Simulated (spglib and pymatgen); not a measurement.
Space group Cm (No. 8); a = 10.6955 Å, b = 4.5294 Å, c = 10.6575 Å, α = 90.00°, β = 94.69°, γ = 90.00°

```json
[
 {"atom": "Ca", "site": "2a", "symmetry": "m", "x": "0.3146", "y": "0.0000", "z": "0.6893"},
 {"atom": "Ca", "site": "2a", "symmetry": "m", "x": "0.3099", "y": "0.5000", "z": "0.1827"},
 {"atom": "Ca", "site": "2a", "symmetry": "m", "x": "0.1095", "y": "0.5000", "z": "0.8988"},
 {"atom": "Ca", "site": "2a", "symmetry": "m", "x": "0.1088", "y": "0.0000", "z": "0.3940"},
 {"atom": "Ge", "site": "2a", "symmetry": "m", "x": "0.3272", "y": "0.5000", "z": "0.4880"},
 {"atom": "Ge", "site": "2a", "symmetry": "m", "x": "0.0154", "y": "0.0000", "z": "0.6678"},
 {"atom": "Ge", "site": "2a", "symmetry": "m", "x": "0.0132", "y": "0.5000", "z": "0.1838"},
 {"atom": "Au", "site": "2a", "symmetry": "m", "x": "0.3178", "y": "0.0000", "z": "0.9899"},
 {"atom": "Au", "site": "2a", "symmetry": "m", "x": "0.1145", "y": "0.5000", "z": "0.6036"},
 {"atom": "Au", "site": "2a", "symmetry": "m", "x": "0.0938", "y": "0.0000", "z": "0.1090"},
 {"atom": "Au", "site": "2a", "symmetry": "m", "x": "0.4061", "y": "0.5000", "z": "0.8770"},
 {"atom": "Au", "site": "2a", "symmetry": "m", "x": "0.3969", "y": "0.0000", "z": "0.3886"}
]
```

### Question
Expand the sites to the full conventional cell.

### Answer
24 atoms, in fractional coordinates:

```csv
atom,x,y,z
Ca,0.3146,0.0000,0.6893
Ca,0.8146,0.5000,0.6893
Ca,0.3099,0.5000,0.1827
Ca,0.8099,0.0000,0.1827
Ca,0.1095,0.5000,0.8988
Ca,0.6095,0.0000,0.8988
Ca,0.1088,0.0000,0.3940
Ca,0.6088,0.5000,0.3940
Ge,0.3272,0.5000,0.4880
Ge,0.8272,0.0000,0.4880
Ge,0.0154,0.0000,0.6678
Ge,0.5154,0.5000,0.6678
Ge,0.0132,0.5000,0.1838
Ge,0.5132,0.0000,0.1838
Au,0.3178,0.0000,0.9899
Au,0.8178,0.5000,0.9899
Au,0.1145,0.5000,0.6036
Au,0.6145,0.0000,0.6036
Au,0.0938,0.0000,0.1090
Au,0.5938,0.5000,0.1090
Au,0.4061,0.5000,0.8770
Au,0.9061,0.0000,0.8770
Au,0.3969,0.0000,0.3886
Au,0.8969,0.5000,0.3886
```

Coordinates from mp-1227613 of the Materials Project (computed, not measured). By spglib and pymatgen, symprec 0.01 Å.
